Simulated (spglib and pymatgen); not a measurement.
Li5Mg in Cm

Space group Cm (No. 8); a = 11.523 Å, b = 3.043 Å, c = 7.269 Å, α = γ = 90.00°, β = 105.98°

```tsv
atom	site	symmetry	x	y	z
Li	2a	m	0.0002	0.0000	0.0034
Li	2a	m	0.2221	0.5000	0.9437
Li	2a	m	0.3336	0.0000	0.6685
Li	2a	m	0.0552	0.0000	0.6118
Li	2a	m	0.1675	0.5000	0.3318
Mg	2a	m	0.3880	0.0000	0.2741
```

Problem. How many optical modes are there at Γ, of which symmetry, and which show in IR and Raman spectra?

Solution. Point group m, 6 atoms in the primitive cell, 18 modes. Γ = 12A' + 6A''. Acoustic: 2A' + A''. IR active: 10A' + 5A''. Raman active: 10A' + 5A''. Silent: none. (Labels as in phonopy's character tables, standard setting.)

Coordinates from mp-976944 of the Materials Project (computed, not measured). Analysis: spglib and pymatgen, 0.01 Å.
